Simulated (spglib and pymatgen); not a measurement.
**KSbO₃: one structure**

Space group R-3, hexagonal axes (No. 148); a = b = 5.398 Å, c = 18.267 Å, α = β = 90.00°, γ = 120.00°

| atom | site | symmetry | x | y | z |
|---|---|---|---|---|---|
| K | 6c | 3. | 0.0000 | 0.0000 | 0.3582 |
| Sb | 6c | 3. | 0.0000 | 0.0000 | 0.1639 |
| O | 18f | 1 | 0.3282 | 0.0622 | 0.2290 |

Q: List the spots of the zero-order Laue zone for the beam along [1 -1 0].

A: one of each Friedel pair, out to 0.76 1/Å (kinematic intensities, thin crystal, no double diffraction; above 0.5 % of the strongest):

| hkl | g (1/Å) | d (Å) | I (%) |
|---|---|---|---|
| 003 | 0.164 | 6.089 | 42 |
| 006 | 0.328 | 3.045 | 37 |
| 110 | 0.371 | 2.699 | 67 |
| 1 1 -3 | 0.405 | 2.467 | 30 |
| 009 | 0.493 | 2.030 | 1.3 |
| 116 | 0.495 | 2.020 | 37 |
| 1 1 -6 | 0.495 | 2.020 | 100 |
| 119 | 0.616 | 1.622 | 35 |
| 1 1 -9 | 0.616 | 1.622 | 18 |
| 0 0 12 | 0.657 | 1.522 | 10 |
| 220 | 0.741 | 1.349 | 25 |
| 1 1 12 | 0.754 | 1.326 | 22 |
| 1 1 -12 | 0.754 | 1.326 | 1.0 |
| 223 | 0.759 | 1.317 | 8.1 |
| 2 2 -3 | 0.759 | 1.317 | 0.5 |

The structure is the DFT-relaxed one (GGA, GGA+U or r2SCAN) of Materials Project entry mp-547792. Worked out with spglib and pymatgen to 0.01 Å.
